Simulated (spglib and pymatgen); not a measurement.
```cif
data_Cr4F24Rb12
_chemical_formula_sum 'Rb12 Cr4 F24'
_space_group_name_H-M_alt 'Fm-3m'
_space_group_IT_number 225
_space_group_name_Hall '-F 4 2 3'
_cell_length_a 9.01642
_cell_length_b 9.01642
_cell_length_c 9.01642
_cell_angle_alpha 90.000
_cell_angle_beta 90.000
_cell_angle_gamma 90.000
loop_
_atom_site_label
_atom_site_type_symbol
_atom_site_symmetry_multiplicity
_atom_site_Wyckoff_symbol
_atom_site_fract_x
_atom_site_fract_y
_atom_site_fract_z
_atom_site_occupancy
Rb1 Rb 8 c 0.25000 0.25000 0.25000 1
Rb2 Rb 4 b 0.50000 0.50000 0.50000 1
Cr1 Cr 4 a 0.00000 0.00000 0.00000 1
F1 F 24 e 0.00000 0.00000 0.21214 1
```

Question: With the formal charges Rb +1, Cr +3, F -1, give the electrostatic site potentials and the Ewald energy per formula unit.

Answer: Ewald energy -94.71 eV per Rb3CrF6 (-9138 kJ/mol). Potentials: Rb (8c) -8.48 V, Rb (4b) -10.51 V, Cr (4a) -30.95 V, F (24e) 11.51 V (zero of potential: the cell average). This is the point-charge term alone, without repulsion, polarisation or covalency.

The structure is the DFT-relaxed one (GGA, GGA+U or r2SCAN) of Materials Project entry mp-1113631. (spglib and pymatgen; tolerance 0.01 Å.)
